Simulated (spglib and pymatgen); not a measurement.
# K2NaDyCl6 structure problem

Space group Fm-3m (No. 225); a = 10.724 Å, b = 10.724 Å, c = 10.724 Å, α = 90.00°, β = 90.00°, γ = 90.00°

| atom | site | symmetry | x | y | z |
|---|---|---|---|---|---|
| K | 8c | -43m | 0.2500 | 0.2500 | 0.2500 |
| Na | 4b | m-3m | 0.5000 | 0.5000 | 0.5000 |
| Dy | 4a | m-3m | 0.0000 | 0.0000 | 0.0000 |
| Cl | 24e | 4m.m | 0.0000 | 0.0000 | 0.2450 |

Treat the ions as point charges K +1, Na +1, Dy +3, Cl -1: what are the Madelung potentials and the lattice sum per formula unit?

Ewald energy -72.19 eV per K2NaDyCl6 (-6965 kJ/mol). Potentials: K (8c) -7.23 V, Na (4b) -11.44 V, Dy (4a) -21.83 V, Cl (24e) 8.83 V (zero of potential: the cell average). This is the point-charge term alone, without repulsion, polarisation or covalency.

The structure is the DFT-relaxed one (GGA, GGA+U or r2SCAN) of Materials Project entry mp-1111648. (spglib and pymatgen; tolerance 0.01 Å.)
